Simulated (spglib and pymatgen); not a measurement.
Space group P4/mcc (No. 124); a = 6.6225 Å, b = 6.6225 Å, c = 6.9463 Å, α = 90.00°, β = 90.00°, γ = 90.00°

```tsv
atom	site	symmetry	x	y	z
Nb	2a	422	0.0000	0.0000	0.2500
Te	8m	m..	0.3234	0.1386	0.0000
```

In the conventional cell, repeated periodically, the Te atom at (0.3234, 0.1386, 0.0000) of the first cell is removed; no atom relaxes.

Q: What space group results, and how do the sites split?

A: Monoclinic, point group m (order 2, from 16), Pearson symbol mP9. Geometry alone; nothing is said of energy. Sites in one of the equivalent settings:

Space group Pm (No. 6); a = 6.6225 Å, b = 6.9463 Å, c = 6.6225 Å, α = 90.00°, β = 90.00°, γ = 90.00°

```json
[
 {"atom": "Nb", "site": "2c", "symmetry": "1", "x": "0.0000", "y": "0.2500", "z": "0.0000"},
 {"atom": "Te", "site": "1b", "symmetry": "m", "x": "0.3234", "y": "0.5000", "z": "0.8614"},
 {"atom": "Te", "site": "1b", "symmetry": "m", "x": "0.6766", "y": "0.5000", "z": "0.1386"},
 {"atom": "Te", "site": "1b", "symmetry": "m", "x": "0.1386", "y": "0.5000", "z": "0.3234"},
 {"atom": "Te", "site": "1b", "symmetry": "m", "x": "0.8614", "y": "0.5000", "z": "0.6766"},
 {"atom": "Te", "site": "1a", "symmetry": "m", "x": "0.6766", "y": "0.0000", "z": "0.8614"},
 {"atom": "Te", "site": "1a", "symmetry": "m", "x": "0.1386", "y": "0.0000", "z": "0.6766"},
 {"atom": "Te", "site": "1a", "symmetry": "m", "x": "0.8614", "y": "0.0000", "z": "0.3234"}
]
```

Structure: Materials Project mp-20196, relaxed with DFT. (spglib and pymatgen; tolerance 0.01 Å.)
